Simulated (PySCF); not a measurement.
A structure optimised at PBE-D3(BJ)/def2-SVP, used in a PySCF frequency run:

```
B
O 1 1.3507
H 2 0.9732 1 112.27
O 1 1.3850 2 125.44 3 -180.00
C 4 1.4640 1 95.08 2 180.00
H 5 1.1116 4 111.80 1 118.15
H 5 1.1116 6 109.89 4 -124.76
C 5 1.5567 6 115.36 7 -132.49
O 8 1.2089 5 132.92 6 64.94
```
Charge 0, spin multiplicity 1.

Problem. Write its SMILES, formula and point group.

Solution. O=C1COB1O, C2H3BO3, Cs

Problem. What are its rotational constants (standard atomic weights)?

Solution. 5.8703, 3.4229, 2.1935 GHz
